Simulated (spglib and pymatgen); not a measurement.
Given:

```
Ba2MnNbO6
1.0
    0.00000     4.11821     4.11821
    4.11821     0.00000     4.11821
    4.11821     4.11821     0.00000
Ba Mn Nb O
2 1 1 6
Cartesian
  2.05911   2.05911   2.05911
  6.17732   6.17732   6.17732
  4.11821   4.11821   4.11821
  0.00000   0.00000   0.00000
  2.02929   4.11821   4.11821
  6.20713   4.11821   4.11821
  4.11821   2.02929   4.11821
  4.11821   6.20713   4.11821
  4.11821   4.11821   2.02929
  4.11821   4.11821   6.20713
```

**Question.** Reduce this cell to its standard setting and name the space group.

**Answer.** Cubic, point group m-3m, Pearson symbol cF40; the primitive cell holds 10 atoms. Sites, in one of the equivalent choices of origin:

Space group Fm-3m (No. 225); a = 8.2364 Å, b = 8.2364 Å, c = 8.2364 Å, α = 90.00°, β = 90.00°, γ = 90.00°

| atom | site | symmetry | x | y | z |
|---|---|---|---|---|---|
| Ba | 8c | -43m | 0.2500 | 0.2500 | 0.2500 |
| Mn | 4b | m-3m | 0.5000 | 0.5000 | 0.5000 |
| Nb | 4a | m-3m | 0.0000 | 0.0000 | 0.0000 |
| O | 24e | 4m.m | 0.0000 | 0.0000 | 0.2464 |

Coordinates from mp-1228414 of the Materials Project (computed, not measured). Analysis: spglib and pymatgen, 0.01 Å.
